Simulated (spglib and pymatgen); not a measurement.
```yaml
crystal:
  lattice:
    - [-1.84969, 1.84969, 14.17475]
    - [1.84969, -1.84969, 14.17475]
    - [1.84969, 1.84969, -14.17475]
  atoms:
    - { symbol: Ti, position: [0.82527, 0.82527, 0.00000] }
    - { symbol: Ti, position: [0.17473, 0.17473, 0.00000] }
    - { symbol: Ti, position: [0.07293, 0.57293, 0.50000] }
    - { symbol: Ti, position: [0.42707, 0.92707, 0.50000] }
    - { symbol: Al, position: [0.25000, 0.75000, 0.50000] }
    - { symbol: Ge, position: [0.65879, 0.65879, 0.00000] }
    - { symbol: Ge, position: [0.34121, 0.34121, 0.00000] }
    - { symbol: Ge, position: [0.90637, 0.40637, 0.50000] }
    - { symbol: Ge, position: [0.59363, 0.09363, 0.50000] }
    - { symbol: Ge, position: [0.50000, 0.50000, 0.00000] }
    - { symbol: Ge, position: [0.75000, 0.25000, 0.50000] }
    - { symbol: Ge, position: [0.00000, 0.00000, 0.00000] }
```

Give the reciprocal lattice vectors (with 2π) and the volume of the Brillouin zone.

rows in 1/Å:
```
0.0000  1.6984  0.2216
1.6984  0.0000  0.2216
1.6984  1.6984  0.0000
```

Zone volume 1.279 Å⁻³.

Reduce the Γ-centred 18×18×18 Monkhorst–Pack mesh by symmetry and time reversal: how many points are left?

480 of 5832.

Structure: Materials Project mp-1217144, relaxed with DFT. Analysis: spglib and pymatgen, 0.01 Å.
